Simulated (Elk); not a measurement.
# One base run on SnAs3 (Fm-3m, 4 atoms in the cell) and variants with one or two settings moved

```cif
data_As12Sn4
_chemical_formula_sum 'Sn4 As12'
_space_group_name_H-M_alt 'Fm-3m'
_space_group_IT_number 225
_space_group_name_Hall '-F 4 2 3'
_cell_length_a 6.95481
_cell_length_b 6.95481
_cell_length_c 6.95481
_cell_angle_alpha 90.000
_cell_angle_beta 90.000
_cell_angle_gamma 90.000
loop_
_atom_site_label
_atom_site_type_symbol
_atom_site_symmetry_multiplicity
_atom_site_Wyckoff_symbol
_atom_site_fract_x
_atom_site_fract_y
_atom_site_fract_z
_atom_site_occupancy
Sn1 Sn 4 a 0.00000 0.00000 0.00000 1
As1 As 8 c 0.25000 0.25000 0.25000 1
As2 As 4 b 0.50000 0.50000 0.50000 1
```
(The calculation used a cell of 4 atoms; values per cell refer to that cell.)

Base run A: LDA (PW92), all-electron FP-LAPW, Elk's shipped species files, APW+lo basis with extra local orbitals run with Elk 10.2.4, self-consistent single point.

Its settings: xctype = 3; rgkmax = 8; stype = 0; swidth = 0.00367493 Ha; ngridk = 4 4 4; gmaxvr = 14 1/bohr; nxlo = 2; lorbcnd = true; lmaxi = 3.

The starting cell comes from a database of computed structures (which also holds hypothetical and non-ambient phases and stackings), without a prior relaxation at this level. Values depend on the basis (sphere radii, cutoffs, local orbitals), which need not be converged. The run gives no clean gap (levels at the Fermi energy touch, overlap or are partly filled at this smearing), which alone does not show that the compound is a metal.

ΔE is the total energy (no entropy term) per atom less that of run A. A dash stands where there is no value to compare (another energy zero or no entropy term, no result, no spin, no clean gap, or a mesh too coarse for one). Absolute energies have different zeros for different potentials, functionals, Hubbard and dispersion terms and are not compared across them.

Runs H sample the zone with one or two k-points, far too few for so small a cell.

Runs:
- B: ngridk: 4 4 4 → 3 3 3
- C: gmaxvr: 14 1/bohr → 7.3 1/bohr
- D: nempty: default → 1.75 per atom
- E: symtype: default → 0
- F: tshift: default → false
- G: rgkmax: 8 → 9.12
- H: ngridk: 4 4 4 → 1 1 1; vkloff: default → 0.5 0.5 0.5
- I: lattice scaled by 0.985; rgkmax: 8 → 6.2
- J: xctype: 3 → 30 [AM05]
- K: ptnucl: default → false

| run | ΔE (meV/atom) | k-points | basis size | rough core time (s) |
|---|---|---|---|---|
| A | 0.00 | 8 | 665 | 30 |
| B | -21.5 | 4 | 669 | 20 |
| C | 0.20 | 8 | 665 | 30 |
| D | -0.01 | 8 | 665 | 30 |
| E | 0.02 | 64 | 665 | 300 |
| F | 0.00 | 8 | 665 | 30 |
| G | -22.6 | 8 | 853 | 40 |
| H | -481.4 | 1 | 654 | 10 |
| I | 232.0 | 8 | 491 | 10 |
| J | – | 8 | 665 | 30 |
| K | – | 8 | 665 | 30 |

Run B against A: The total energy falls by 21.5 meV/atom.

Run H against A: The total energy falls by 481 meV/atom.

Run G against A: The total energy falls by 22.6 meV/atom.
